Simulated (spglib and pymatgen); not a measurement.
Space group Imma (No. 74); a = 5.530 Å, b = 7.823 Å, c = 5.625 Å, α = β = γ = 90.00°

| atom | site | symmetry | x | y | z |
|---|---|---|---|---|---|
| Sr | 4e | mm2 | 0.0000 | 0.2500 | 0.0033 |
| Ru | 4b | 2/m.. | 0.0000 | 0.0000 | 0.5000 |
| O | 8g | .2. | 0.2500 | 0.0339 | 0.2500 |
| O | 4e | mm2 | 0.0000 | 0.2500 | 0.5625 |

Question: Decompose the zone-centre vibrations into irreducible representations and say which are IR or Raman active.

Answer: Point group mmm, 10 atoms in the primitive cell, 30 modes. Γ = 3Ag + 2B1g + 3B2g + 4B3g + 2Au + 6B1u + 5B2u + 5B3u. Acoustic: B1u + B2u + B3u. IR active: 5B1u + 4B2u + 4B3u. Raman active: 3Ag + 2B1g + 3B2g + 4B3g. Silent: 2Au. (Labels as in phonopy's character tables, standard setting.)

The structure is the DFT-relaxed one (GGA, GGA+U or r2SCAN) of Materials Project entry mp-34212. (spglib and pymatgen; tolerance 0.01 Å.)
